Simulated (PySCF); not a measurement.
Gas-phase reaction: PH2 + P + 2 O2 → 2 HPO2

Computed with PySCF and rigid-rotor harmonic-oscillator thermochemistry at 1 bar. † marks an energy on the PBE0/def2-TZVP geometry and frequencies; other levels use their own. MP2 and CCSD(T) freeze the core. 6-31G* has spherical d functions here. Open shells (unrestricted): PH2 (multiplicity 2), P (multiplicity 4), O2 (multiplicity 3); the rest are closed-shell singlets. B3LYP is the form with VWN-RPA correlation. PH2, HPO2: computed as isolated molecules; such fragments, hydroxides, amides, oligomers or adducts are transient or little studied in the gas. MP2 isn't extrapolated to the basis-set limit. CCSD(T) isn't extrapolated to the basis-set limit.

```csv
level,"ΔH°(298 K), kJ"
B3LYP/def2-TZVP†,-1283
CCSD(T)/def2-SVP†,…
HF/6-31G*,…
MP2/def2-TZVPP†,…
PBE/def2-TZVP†,-1276
PBE0/def2-TZVP,-1258
LDA/def2-TZVP†,…
ωB97X-V/def2-TZVP†,-1304
```

Q: What belongs in the gaps?

A: 
- CCSD(T)/def2-SVP†, ΔH°(298 K), kJ: -1084
- HF/6-31G*, ΔH°(298 K), kJ: -829
- MP2/def2-TZVPP†, ΔH°(298 K), kJ: -1378
- LDA/def2-TZVP†, ΔH°(298 K), kJ: -1463
